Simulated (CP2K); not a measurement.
# One base run on KF (Fm-3m, 2 atoms in the cell) and variants with one or two settings moved

```
CELL_PARAMETERS angstrom
      3.70849     0.00000     0.00000
      1.85424     3.21164     0.00000
      1.85424     1.07055     3.02797
ATOMIC_POSITIONS crystal
  K  0.00000 0.00000 0.00000
  F  0.50000 0.50000 0.50000
```

Base run A: PBEsol, GPW, DZVP-MOLOPT-SR-GTH basis, GTH-PBE potentials (GTH_POTENTIALS) in CP2K, self-consistent single point.

Its settings: CUTOFF = 550 Ry; REL_CUTOFF = 50 Ry; SMEAR/METHOD = GAUSSIAN; SIGMA = 0.05 eV; KPOINTS/SCHEME = MONKHORST-PACK 11 11 11; XC_FUNCTIONAL = PBE:PBESOL; K/BASIS_SET = DZVP-MOLOPT-SR-GTH; K/POTENTIAL = GTH-PBE-q9; F/BASIS_SET = DZVP-MOLOPT-SR-GTH; F/POTENTIAL = GTH-PBE-q7; METHOD = GPW; EPS_DEFAULT = 1e-10; NGRIDS = 5; SCF_GUESS = ATOMIC; EPS_SCF = 1e-07; MAX_SCF = 100; ADDED_MOS = 4; MIXING/METHOD = BROYDEN_MIXING; MIXING/ALPHA = 0.2; MIXING/NBUFFER = 8.

The starting cell comes from a database of computed structures (which also holds hypothetical and non-ambient phases and stackings), without a prior relaxation at this level. Its lattice was rescaled by a random factor within 2.5 % of one. Values carry the incompleteness of an atom-centred basis. The potentials were made for another functional than the one used.

ΔF is the free energy per atom less that of run A. A dash stands where there is no value to compare (another energy zero or no entropy term, no result, no spin, no clean gap, or a mesh too coarse for one). Absolute energies have different zeros for different potentials, functionals, Hubbard and dispersion terms and are not compared across them.

Run A gave: pressure (GPa) 1.70; gap on the mesh (eV) 6.399; k-points 666.

Runs:
- B: SIGMA: 0.05 eV → 0.025 eV
- C: KPOINTS/SCHEME: MONKHORST-PACK 11 11 11 → MACDONALD 11 11 11 0 0 0.04545454545
- D: KPOINTS/SCHEME: MONKHORST-PACK 11 11 11 → MONKHORST-PACK 12 12 12; GAMMA_CENTERED: default → T
- E: CUTOFF: 550 Ry → 280 Ry
- F: EPS_SCF: 1e-07 → 0.01
- G: XC_FUNCTIONAL: PBE:PBESOL → GGA_X_RPW86 + PW92; NON_LOCAL/TYPE: default → LMKLL; NON_LOCAL/CUTOFF: default → 100 Ry [vdW-DF2]
- H: NGRIDS: 5 → 6
- I: MIXING/NBUFFER: 8 → 20

**Question.** What does run G change against A?

**Answer.** The pressure goes from 1.70 to 3.40 GPa and the gap on the mesh goes from 6.399 to 6.371 eV.

| run | ΔF (meV/atom) | pressure (GPa) | gap on the mesh (eV) | k-points |
|---|---|---|---|---|
| A | 0.00 | 1.70 | 6.399 | 666 |
| B | 0.00 | 1.70 | 6.399 | 666 |
| C | 0.00 | 1.70 | 6.472 | 1331 |
| D | 0.00 | 1.70 | 6.399 | 868 |
| E | -3.8 | 1.77 | 6.397 | 666 |
| F | 0.08 | 1.62 | 6.396 | 666 |
| G | – | 3.40 | 6.371 | 666 |
| H | 0.00 | 1.70 | 6.399 | 666 |
| I | 0.00 | 1.70 | 6.399 | 666 |
